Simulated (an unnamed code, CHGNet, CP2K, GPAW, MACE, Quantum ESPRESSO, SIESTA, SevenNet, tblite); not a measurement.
**Forces in generalised stacking fault on (110) of BePd (80 atoms), program by program**

One geometry of generalised stacking fault on (110) of BePd (80 atoms) is solved by several programs and methods. How far do their forces lie from a plane-wave PBE run?

Results are calculated, not measured.

### Step 1. The structure

The cell holds 80 atoms (40 Be and 40 Pd), with edges of 5.63, 7.96 and 20.00 Å. Recipe: CsCl-type BePd (a = 2.813 Å), cell with z along [110], 2 x 2 x 5 periods; the third cell vector is tilted by 0.750 of [001] and lengthened by 0 Å, so the cell holds one fault; displaced by a Gaussian of 0.01 Å. Then every atom was moved at random, 0.03 Å r.m.s. a Cartesian component. The density is 8.61 g/cm³.

### Step 2. The reference input

Quantum ESPRESSO 7.5: Kohn-Sham DFT, PBE, SSSP efficiency 1.3.0 pseudopotentials, plane waves. Its input, pw.in:

```
&control
  calculation = 'scf'
  pseudo_dir = './pseudo'
  outdir = './tmp'
  disk_io = 'none'
  tprnfor = .true.
  tstress = .true.
/
&system
  ibrav = 0
  nat = 80
  ntyp = 2
  ecutwfc = 45
  ecutrho = 360
  nosym = .true.
  occupations = 'smearing'
  smearing = 'fd'
  degauss = 0.003675
/
&electrons
  conv_thr = 4.0e-07
  electron_maxstep = 100
  mixing_beta = 0.2
  mixing_mode = 'local-TF'
  diagonalization = 'david'
/
ATOMIC_SPECIES
Be 9.012 Be.upf
Pd 106.420 Pd.upf
CELL_PARAMETERS angstrom
5.62600 0.00000 0.00000
0.00000 7.95637 0.00000
2.10975 0.00000 19.89091
ATOMIC_POSITIONS crystal
Be 0.61801 0.99881 0.99923
Pd 0.20993 0.99751 0.09857
Be 0.11973 0.00236 0.00127
Pd 0.72255 0.00119 0.10046
[... 74 atom lines left out ...]
Be 0.16226 0.75629 0.90068
Pd 0.37437 0.74524 0.00034
K_POINTS gamma
```

```console
$ OMP_NUM_THREADS=1 mpirun -np 4 pw.x -in pw.in > output.txt
```

Elapsed: 2.4 min, on 4 MPI ranks of Arm Neoverse V1, shared host; peak memory 2.2 GiB; 9.4 min of CPU time.

It converged with an r.m.s. force component of 0.37 eV/Å and a pressure of 7.1 GPa.

### Step 3. The other programs

- CHGNet: machine-learned potential, published weights.
- CP2K 2026.2: Gaussian basis with GTH pseudopotentials and a plane-wave density; labels give functional, basis (MOLOPT sets; SR short-range, UZH the newer set with its own potentials), grid cutoff/relative cutoff and solver (OT: orbital transformation; TRS4, TC2, SIGN: linear-scaling purification with its sparsity filter), or its built-in tight binding.
- GPAW 26.7.0: PAW with atomic orbitals (LCAO), plane waves or a real-space grid of spacing h.
- MACE: machine-learned potential, published weights.
- Quantum ESPRESSO 7.5: plane waves; labels (QE) give functional, pseudopotential set and cutoffs of waves/density.
- SevenNet: machine-learned potential, published weights.
- tblite 0.8.0: extended tight binding, driven from Python.

All use the same cell and atoms, and the electronic-structure runs the same k-mesh.

### Step 4. All runs compared

Differences are against the reference: forces as r.m.s. over components, share as that over the reference's r.m.s. force, slope as the fitted ratio of a run's forces to the reference's.

| run | Δ force, r.m.s. (meV/Å) | share (%) | slope | Δ pressure (GPa) | cores | CPU time | memory (GiB) |
| --- | --- | --- | --- | --- | --- | --- | --- |
| reference | - | - | - | - | 4 | 9.4 min | 2.2 |
| CHGNet 0.3.0 potential | 208 | 56.5 | 0.648 | -2.37 | 1 | - | - |
| CP2K LDA, DZVP-MOLOPT-SR, 600/50 Ry, diagonalisation | 41.5 | 11.3 | 0.917 | -14.0 | 4 | - | - |
| CP2K PBE+D3, DZVP-MOLOPT-SR, 600/50 Ry, diagonalisation | 29.7 | 8.08 | 1.031 | -5.97 | 4 | - | - |
| CP2K PBE, DZVP-MOLOPT-SR, 600/20 Ry, diagonalisation (coarse) | 1125 | 306 | 1.228 | 4.34 | 4 | - | - |
| CP2K PBE, DZVP-MOLOPT-SR, 600/50 Ry, diagonalisation | 24.5 | 6.68 | 1.050 | 1.92 | 4 | - | - |
| GPAW PBE, plane waves 450 eV | 9.86 | 2.68 | 1.013 | 0.538 | 2 | - | - |
| MACE MP-0b2 small potential | 186 | 50.5 | 0.766 | -3.16 | 1 | - | - |
| QE PBE, sssp-1.3.0-efficiency, 25/200 Ry (coarse) | 115 | 31.4 | 1.026 | -330 | 2 | 4.5 min | 0.81 |
| SevenNet l3i5 potential | 166 | 45.1 | 0.721 | -2.76 | 1 | - | - |
| tblite GFN1-xTB | 211 | 57.3 | 0.959 | 15.1 | 1 | - | - |

Rows marked coarse were listed beforehand as settings not expected to be converged; some can still land near the reference.

Runs without a result: SIESTA PBE, DZP, shift 0.01 Ry, mesh 300 Ry (stopped at the start); GPAW PBE, LCAO dzp, h 0.2 Å (cut off at its time limit); CP2K PBE, SZV-MOLOPT-SR, 600/50 Ry, diagonalisation (stopped at the start); SIESTA PBE, SZP, shift 0.01 Ry, mesh 300 Ry (stopped at the start); GPAW PBE, LCAO dzp, h 0.2 Å, other mixer settings (cut off at its time limit); SIESTA PBE, DZP, shift 0.01 Ry, mesh 100 Ry (stopped at the start); GPAW LDA, LCAO dzp, h 0.2 Å (cut off at its time limit).

CPU time is summed over cores on shared hosts, so it is rough.

### Step 5. What came out

Forces lie from 2.7 % (GPAW PBE, plane waves 450 eV) to 306 % (CP2K PBE, DZVP-MOLOPT-SR, 600/20 Ry, diagonalisation, coarse) of the reference's r.m.s. force of 0.37 eV/Å away from it. Other PBE runs on plane waves or a grid: GPAW PBE, plane waves 450 eV 2.7 % of the r.m.s. force; the reference has errors of its own, so differences under a few per cent don't tell which side is nearer the exact PBE result. The PBE run in local orbitals, coarse settings apart, differs by 6.7 % (CP2K PBE, DZVP-MOLOPT-SR, 600/50 Ry, diagonalisation); basis, grid and potentials can all enter. Tight binding differs by 57 % (tblite GFN1-xTB); it is another model, with fitted parameters of its own, and the xTB methods hold dispersion.

Machine-learned potentials differ by 45 % (SevenNet l3i5 potential) to 57 % (CHGNet 0.3.0 potential); they were trained on other programs' data. The reference samples few k-points for this cell, and its sampling error, which other DFT runs on the same mesh share, can be part of so large a difference. Among those trained on PBE data the slope goes as low as 0.65, with a correlation of 0.83, so directions differ as well as sizes. Rows with another functional or a dispersion term differ by 8.1 % (CP2K PBE+D3, DZVP-MOLOPT-SR, 600/50 Ry, diagonalisation) to 11 % (CP2K LDA, DZVP-MOLOPT-SR, 600/50 Ry, diagonalisation), which mixes the change of model with differences of basis and potentials. Runs with settings chosen to be coarse differ by 31 % (QE PBE, sssp-1.3.0-efficiency, 25/200 Ry) to 306 % (CP2K PBE, DZVP-MOLOPT-SR, 600/20 Ry, diagonalisation), their programs' other errors included. Pressures at PBE, coarse settings apart, lie +0.54 to +1.92 GPa from the reference's. A pressure off by over 25 GPa (QE PBE, sssp-1.3.0-efficiency, 25/200 Ry) is no usable stress for this cell.

Caveats: Periodic xTB results under one method name differ between programs and library versions. The potentials hold different valence shells: 880 electrons in the reference, 720 in GPAW; this bears on differences. The reference's pressure holds the uncorrected Pulay stress of its 45 Ry basis, so small pressure differences may be the reference's own error. Machine-learned potentials mimic data converged in k, so the reference's own k-point error enters their differences. The cell is under 6 Å thick along one periodic direction, so every atom has periodic images of itself close by, which move with it. The reference's stress is far from hydrostatic: its diagonal is 16.3, 0.2, 4.9 GPa, compression counted positive. The host structure and its lattice constant were typed by rule, without a check against the phase diagram. The electronic-structure runs sample only Γ, in a cell whose shortest periodic width is 6 Å, which is coarse for a cell with partly filled levels. The reference's pressure of 7.1 GPa reflects the volume that the recipe set, positions that aren't this level's minimum and the coarse k-sampling. Spin–orbit coupling is left out. Where levels are smeared, the DFT runs use Fermi–Dirac occupations at 580 K (0.05 eV), and energies are free energies. The atoms were displaced at random, and shares hang on the size of the forces that this gives. The reference's cutoffs and mesh weren't converged further here.

[Logs are printed without paths, hosts, clocks, repeated set-up lines and the standing remarks that a program may print on its own settings, such as how far it seeks lower states.]

[Hosts, paths, dates, database ids (printed as entryN), source tags and the programs' standing remarks are cut or masked in the printed files.]

[Cells were taken only where this reference lay near another plane-wave run.]
